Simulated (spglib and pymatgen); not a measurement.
## Gd₄Ge₃O₁₃ in P-1

```cif
data_Gd8Ge6O26
_chemical_formula_sum 'Gd8 Ge6 O26'
_space_group_name_H-M_alt 'P-1'
_space_group_IT_number 2
_space_group_name_Hall '-P 1'
_cell_length_a 6.74612
_cell_length_b 9.45566
_cell_length_c 10.16253
_cell_angle_alpha 62.464
_cell_angle_beta 87.891
_cell_angle_gamma 69.772
loop_
_atom_site_label
_atom_site_type_symbol
_atom_site_symmetry_multiplicity
_atom_site_Wyckoff_symbol
_atom_site_fract_x
_atom_site_fract_y
_atom_site_fract_z
_atom_site_occupancy
Gd1 Gd 2 i 0.26200 0.44030 0.77520 1
Gd2 Gd 2 i 0.69590 0.14930 0.51030 1
Gd3 Gd 2 i 0.20460 0.10720 0.70150 1
Gd4 Gd 2 i 0.21720 0.65620 0.00570 1
Ge1 Ge 2 i 0.27510 0.95520 0.10910 1
Ge2 Ge 2 i 0.24780 0.51970 0.39700 1
Ge3 Ge 2 i 0.28330 0.25790 0.15950 1
O1 O 2 i 0.28020 0.59060 0.52660 1
O2 O 2 i 0.07460 0.09050 0.49900 1
O3 O 2 i 0.38380 0.57200 0.23630 1
O4 O 2 i 0.41400 0.38150 0.02160 1
O5 O 2 i 0.44830 0.07440 0.31790 1
O6 O 2 i 0.17300 0.19270 0.04200 1
O7 O 2 i 0.33360 0.29270 0.49510 1
O8 O 2 i 0.79200 0.07870 0.03680 1
O9 O 2 i 0.06660 0.42740 0.16040 1
O10 O 2 i 0.14000 0.90670 0.26680 1
O11 O 2 i 0.44720 0.14950 0.82950 1
O12 O 2 i 0.02460 0.36730 0.68830 1
O13 O 2 i 0.75140 0.26540 0.25240 1
```

Decompose the zone-centre vibrations into irreducible representations and say which are IR or Raman active.

Point group -1, 40 atoms in the primitive cell, 120 modes. Γ = 60Ag + 60Au. Acoustic: 3Au. IR active: 57Au. Raman active: 60Ag. Silent: none. (Labels as in phonopy's character tables, standard setting.)

Coordinates from mp-1200081 of the Materials Project (computed, not measured). Analysis: spglib and pymatgen, 0.01 Å.
